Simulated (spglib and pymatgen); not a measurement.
Space group Cmcm (No. 63); a = 4.1183 Å, b = 14.7013 Å, c = 17.2730 Å, α = 90.00°, β = 90.00°, γ = 90.00°

```json
[
 {"atom": "Cs", "site": "4c", "symmetry": "m2m", "x": "0.0000", "y": "0.0612", "z": "0.7500"},
 {"atom": "Er", "site": "8f", "symmetry": "m..", "x": "0.0000", "y": "0.1921", "z": "0.0915"},
 {"atom": "Cu", "site": "4c", "symmetry": "m2m", "x": "0.0000", "y": "0.6556", "z": "0.2500"},
 {"atom": "Cu", "site": "8f", "symmetry": "m..", "x": "0.0000", "y": "0.4168", "z": "0.0332"},
 {"atom": "Se", "site": "4c", "symmetry": "m2m", "x": "0.0000", "y": "0.2381", "z": "0.2500"},
 {"atom": "Se", "site": "8f", "symmetry": "m..", "x": "0.0000", "y": "0.5620", "z": "0.1121"},
 {"atom": "Se", "site": "8f", "symmetry": "m..", "x": "0.0000", "y": "0.1694", "z": "0.5702"}
]
```

Task: List all atoms of the conventional cell.

Result: 44 atoms, in fractional coordinates:

```
atom       x       y       z
----  ------  ------  ------
Cs    0.0000  0.0612  0.7500
Cs    0.0000  0.9388  0.2500
Cs    0.5000  0.4388  0.2500
Cs    0.5000  0.5612  0.7500
Er    0.0000  0.1921  0.0915
Er    0.0000  0.1921  0.4085
Er    0.0000  0.8079  0.5915
Er    0.0000  0.8079  0.9085
Er    0.5000  0.3079  0.5915
Er    0.5000  0.3079  0.9085
Er    0.5000  0.6921  0.0915
Er    0.5000  0.6921  0.4085
Cu    0.0000  0.3444  0.7500
Cu    0.0000  0.6556  0.2500
Cu    0.5000  0.1556  0.2500
Cu    0.5000  0.8444  0.7500
Cu    0.0000  0.4167  0.0332
Cu    0.0000  0.4167  0.4668
Cu    0.0000  0.5833  0.5332
Cu    0.0000  0.5833  0.9668
Cu    0.5000  0.0833  0.5332
Cu    0.5000  0.0833  0.9668
Cu    0.5000  0.9167  0.0332
Cu    0.5000  0.9167  0.4668
Se    0.0000  0.2381  0.2500
Se    0.0000  0.7619  0.7500
Se    0.5000  0.2619  0.7500
Se    0.5000  0.7381  0.2500
Se    0.0000  0.4380  0.6121
Se    0.0000  0.4380  0.8879
Se    0.0000  0.5620  0.1121
Se    0.0000  0.5620  0.3879
Se    0.5000  0.0620  0.1121
Se    0.5000  0.0620  0.3879
Se    0.5000  0.9380  0.6121
Se    0.5000  0.9380  0.8879
Se    0.0000  0.1694  0.5702
Se    0.0000  0.1694  0.9298
Se    0.0000  0.8306  0.0702
Se    0.0000  0.8306  0.4298
Se    0.5000  0.3306  0.0702
Se    0.5000  0.3306  0.4298
Se    0.5000  0.6694  0.5702
Se    0.5000  0.6694  0.9298
```

Coordinates from mp-542482 of the Materials Project (computed, not measured). (spglib and pymatgen; tolerance 0.01 Å.)
